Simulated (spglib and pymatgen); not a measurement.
Film: Li4Pr3Ge4, Immm (No. 71), a = 4.4683 Å, b = 6.8994 Å, c = 14.8632 Å, α = β = γ = 90.00°.

Substrate: SrTiO3, Pm-3m (No. 221), a = b = c = 3.9127 Å, α = β = γ = 90.00°; face (001).

**Question.** Find a small coincidence cell for low-index faces of Li4Pr3Ge4 on SrTiO3 (001), and its misfit.

**Answer.** This is not unique; one that fits is lattice matching after Zur and McGill, cells up to 250 Å², about 3 % in length and 1 % in angle, strain as put on the film; geometry alone, chemistry at the interface ignored.

| film face | film meshes | substrate meshes | area (Å²) | side 1 (Å) | side 2 (Å) | angle (°) | strain 1 (%) | strain 2 (%) |
|---|---|---|---|---|---|---|---|---|
| (100) | none | – | – | – | – | – | – | – |
| (010) | none | – | – | – | – | – | – | – |
| (001) | 8 | 16 | 244.9 | 11.07 | 22.81 | 76.0 | -2.0 | +1.2 |
| (110) | none | – | – | – | – | – | – | – |

SrTiO3: Structure: Materials Project mp-5229, relaxed with DFT.

Coordinates from mp-1102495 of the Materials Project (computed, not measured). Analysis: spglib and pymatgen, 0.01 Å.
